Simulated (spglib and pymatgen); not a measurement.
# SmYCu₄: one structure

An unreduced description of a crystal follows.

```xyz
12
Lattice="-1.7162 10.8549 -2.1838 0.9958 -9.5132 -3.0590 -3.6547 -1.0233 1.9928" Properties=species:S:1:pos:R:3 pbc="T T T"
Cu    -1.2607    -2.9146    -0.4249
Cu    -1.7764     5.7383    -1.5378
Cu    -0.9268     1.6321    -2.0883
Cu    -3.1059     0.4700    -2.0709
Cu    -2.5902    -8.1829    -0.9581
Cu    -2.2563    -3.6362    -2.6214
Cu    -4.4650     8.1018    -0.6444
Cu    -2.1397     3.8569    -3.1703
Sm    -2.9332     3.0517    -0.4284
Sm    -0.6079    -1.1933    -2.9543
Y     -2.9085    -5.3331    -0.0784
Y     -1.5790    -0.0649     0.4547
```

### Question
Find the space group, the conventional cell and the occupied Wyckoff positions.

### Answer
Orthorhombic, point group mm2, Pearson symbol oI12; the primitive cell holds 6 atoms. Sites, in one of the equivalent choices of origin:

Space group Imm2 (No. 44); a = 4.287 Å, b = 6.919 Å, c = 7.279 Å, α = β = γ = 90.00°

```csv
atom,site,symmetry,x,y,z
Sm,2a,mm2,0.0000,0.0000,0.4578
Y,2b,mm2,0.5000,0.0000,0.0400
Cu,4d,m..,0.0000,0.1971,0.8348
Cu,4d,m..,0.0000,0.3009,0.1663
```

The structure is the DFT-relaxed one (GGA, GGA+U or r2SCAN) of Materials Project entry mp-1218988. (spglib and pymatgen; tolerance 0.01 Å.)
